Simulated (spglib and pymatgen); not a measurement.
```cif
data_Co8O32Rh16
_chemical_formula_sum 'Co8 Rh16 O32'
_space_group_name_H-M_alt 'Fd-3m :1'
_space_group_IT_number 227
_space_group_name_Hall 'F 4d 2 3 -1d'
_cell_length_a 8.50358
_cell_length_b 8.50358
_cell_length_c 8.50358
_cell_angle_alpha 90.000
_cell_angle_beta 90.000
_cell_angle_gamma 90.000
loop_
_atom_site_label
_atom_site_type_symbol
_atom_site_symmetry_multiplicity
_atom_site_Wyckoff_symbol
_atom_site_fract_x
_atom_site_fract_y
_atom_site_fract_z
_atom_site_occupancy
Co1 Co 8 b 0.50000 0.50000 0.50000 1
Rh1 Rh 16 c 0.12500 0.12500 0.12500 1
O1 O 32 e 0.36614 0.36614 0.36614 1
```

Question: Compute the powder pattern for Ag Kα radiation (λ = 0.560885 Å).

Answer: Simulated powder pattern, Ag Kα, λ = 0.560885 Å (kinematic, ideal powder, no thermal factors, no anomalous dispersion; the 30 strongest lines at most, above 1 %, up to 2θ = 30°):

| 2θ (°) | I/Imax (%) | hkl |
|---|---|---|
| 6.55 | 34 | (111) |
| 10.70 | 14 | (220) |
| 12.56 | 100 | (311) |
| 13.12 | 29 | (222) |
| 15.16 | 31 | (400) |
| 16.53 | 6.3 | (331) |
| 18.60 | 5.6 | (422) |
| 19.73 | 40 | (511)+(333) |
| 21.50 | 51 | (440) |
| 22.50 | 7.7 | (531) |
| 24.08 | 2.3 | (620) |
| 24.98 | 13 | (533) |
| 25.27 | 16 | (622) |
| 26.42 | 6.6 | (444) |
| 27.24 | 4.4 | (551)+(711) |
| 28.58 | 2.8 | (642) |
| 29.35 | 22 | (731)+(553) |

Structure: Materials Project mp-546936, relaxed with DFT. Analysis: spglib and pymatgen, 0.01 Å.
